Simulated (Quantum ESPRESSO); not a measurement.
Ba3SrO4, space group Pm-3m (No. 221):

```yaml
crystal:
  lattice:
    - [5.51931, 0.00000, 0.00000]
    - [0.00000, 5.51931, 0.00000]
    - [0.00000, 0.00000, 5.51931]
  atoms:
    - { symbol: Sr, position: [0.00000, 0.00000, 0.00000] }
    - { symbol: O, position: [0.50000, 0.00000, 0.00000] }
    - { symbol: Ba, position: [0.00000, 0.50000, 0.50000] }
    - { symbol: O, position: [0.50000, 0.50000, 0.50000] }
    - { symbol: Ba, position: [0.50000, 0.00000, 0.50000] }
    - { symbol: O, position: [0.00000, 0.00000, 0.50000] }
    - { symbol: Ba, position: [0.50000, 0.50000, 0.00000] }
    - { symbol: O, position: [0.00000, 0.50000, 0.00000] }
```
The cell was made here from a computed Materials Project entry: one of 4 Ba replaced by Sr, cell and atoms relaxed (PBE without dispersion, pw.x of a modified build of Quantum ESPRESSO, symmetry kept). The parent is BaO in Fm-3m. The swapped cell is a model, not a known phase. Stability against distortions was not tested.

| site | Wyckoff letter | site symmetry |
|---|---|---|
| Sr | a | m-3m |
| O1 | d | 4/mmm |
| Ba | c | 4/mmm |
| O2 | b | m-3m |

Cores are frozen. Against all-electron runs on small test molecules, this scheme's |Vzz| missed by −2 to +6 % on O. Ba had no test against all-electron runs. Spin–orbit coupling is left out, a limit on Ba.

Task: Where does symmetry force the field gradient to vanish or to be axial, and what does the PAW reconstruction of the field gradient on a scalar-relativistic PBE ground state (Quantum ESPRESSO, JTH datasets) give?

Result: 
| site | by symmetry | Vzz (a.u.) | η_Q |
|---|---|---|---|
| Sr | vanishes (cubic site) | 0 | – |
| O1 | axial, η = 0 (an axis of order 3 or more) | 0.293 | 0.00 |
| Ba | axial, η = 0 (an axis of order 3 or more) | -0.031 | 0.00 |
| O2 | vanishes (cubic site) | 0 | – |
